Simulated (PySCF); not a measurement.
Gas-phase reaction: 3 SnO₂ + SnH₂ ⇌ 2 Sn₂O₂ + H₂O₂

Energies from PySCF, thermal terms from the rigid-rotor harmonic-oscillator model, ideal gas at 1 bar. S°(298 K) at PBE0/def2-TZVP differs from the NASA 1993 table for H₂O₂ (-8 J/mol/K); whether the harmonic model or the table's entry is off was not settled. † marks an energy on the PBE0/def2-TZVP geometry and frequencies; other levels use their own. All species are closed-shell singlets. B3LYP is the form with VWN-RPA correlation. Sn: scalar-relativistic def2 core potential, no spin-orbit coupling. No R ln 2 is added for the mirror-image form of H₂O₂. SnO₂, SnH₂, Sn₂O₂: computed as isolated molecules; such fragments, hydroxides, amides, oligomers or adducts are transient or little studied in the gas. The harmonic model lacks anharmonicity and excited electronic states, which grow with temperature; levels with a mode under 35 cm⁻¹ are left out. Internal rotation in H₂O₂ is treated as a harmonic vibration of one conformer, which makes the entropy rough.

| level | ΔE electronic, kJ | ΔH°(298 K), kJ | ΔS°(298 K), J/K | ΔG°(800 K), kJ |
|---|---|---|---|---|
| B3LYP/def2-TZVP† | -987 | -953 | -143 | -837 |
| BLYP/def2-TZVP† | -872 | -838 | -143 | -722 |
| HF/def2-TZVP† | -1210 | -1176 | -143 | -1060 |
| PBE/def2-SVP | -992 | -960 | -140 | -846 |
| PBE/def2-TZVP† | -902 | -868 | -143 | -752 |
| PBE0/def2-TZVP | -1024 | -991 | -143 | -875 |
| LDA/def2-TZVP† | -1010 | -976 | -143 | -861 |
ΔH° is lowest at HF/def2-TZVP† and highest at BLYP/def2-TZVP†. No reference value is set beside these.
